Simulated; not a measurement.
Final energies of Zn(Et)2 in kcal/mol relative to the state "singlet", each level at its own relaxed geometry (unnamed code in def2-TZVP; open shells unrestricted; singlets unrestricted at PBE, unrestricted at r2SCAN, unrestricted at B3LYP (VWN5), unrestricted at PBE0). A star marks a level that ends at another structure (bonds, symmetry or shape) than PBE0. Multiplicity 5 is not shown (unconverged, doubtful, dissociated or too high). An optimiser finds the nearest stationary point, so a lower structure may exist.

The multiplicity alone is fixed; the levels may sit in different spatial states of the open shells.

The structure taken as zero, at PBE0/def2-TZVP:

```xyz
15

Zn    -0.0941     0.0199     0.2089
C      1.4783    -0.8391     1.0028
C      1.6241    -2.3360     0.7278
H      1.4469    -0.6600     2.0840
H      2.3673    -0.3060     0.6458
H      1.6961    -2.5508    -0.3422
H      0.7725    -2.9070     1.1085
H      2.5219    -2.7538     1.1968
C     -1.6685     0.8794    -0.5807
C     -1.4547     2.3002    -1.1035
H     -2.4647     0.8753     0.1730
H     -2.0314     0.2349    -1.3899
H     -0.6916     2.3381    -1.8860
H     -1.1313     2.9830    -0.3128
H     -2.3707     2.7218    -1.5324
```
Charge 0, spin multiplicity 1.

Some of these ends are very flat (a mode under 20 cm⁻¹), so their symmetry is not resolved and earns no star.

```json
[
 {"state": "triplet", "ends at PBE0 as": "bonds of the start, bent, 91° (C1)", "PBE": "58.4", "r2SCAN": "55.5*", "B3LYP (VWN5)": "57.7*", "PBE0": "?"},
 {"state": "singlet", "ends at PBE0 as": "bonds of the start, linear (C2)", "PBE": "0.0", "r2SCAN": "0.0", "B3LYP (VWN5)": "0.0", "PBE0": "0.0"}
]
```

Q: Estimate the withheld PBE0 energies.

A: 
- triplet, PBE0: 59.7

* triplet, r2SCAN: same bonds, bent, 91° (C2); against PBE0: another conformation, C–C–Zn–C torsions 89/90° against 54/163°.
* triplet, B3LYP (VWN5): complex of C2H5Zn + C2H5 (closest contact H···H 3.1 Å) (C1).
